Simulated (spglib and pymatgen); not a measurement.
SbAsPd: a form to analyse

```
CELL_PARAMETERS angstrom
      6.27816     0.00000     0.00000
      0.00000     6.27816     0.00000
      0.00000     0.00000     6.27816
ATOMIC_POSITIONS crystal
  Sb 0.88039 0.11961 0.61961
  Sb 0.61961 0.88039 0.11961
  Sb 0.38039 0.38039 0.38039
  Sb 0.11961 0.61961 0.88039
  As 0.12312 0.87688 0.37688
  As 0.37688 0.12312 0.87688
  As 0.62312 0.62312 0.62312
  As 0.87688 0.37688 0.12312
  Pd 0.50890 0.49110 0.99110
  Pd 0.99110 0.50890 0.49110
  Pd 0.00890 0.00890 0.00890
  Pd 0.49110 0.99110 0.50890
```

Problem. Convert this structure to an XYZ file.

Solution. 
```xyz
12
Lattice="6.2782 0.0000 0.0000 0.0000 6.2782 0.0000 0.0000 0.0000 6.2782" Properties=species:S:1:pos:R:3 pbc="T T T"
Sb     5.5272     0.7509     3.8900
Sb     3.8900     5.5272     0.7509
Sb     2.3881     2.3881     2.3881
Sb     0.7509     3.8900     5.5272
As     0.7730     5.5052     2.3661
As     2.3661     0.7730     5.5052
As     3.9120     3.9120     3.9120
As     5.5052     2.3661     0.7730
Pd     3.1950     3.0832     6.2223
Pd     6.2223     3.1950     3.0832
Pd     0.0559     0.0559     0.0559
Pd     3.0832     6.2223     3.1950
```

Coordinates from mp-1219446 of the Materials Project (computed, not measured). Analysis: spglib and pymatgen, 0.01 Å.
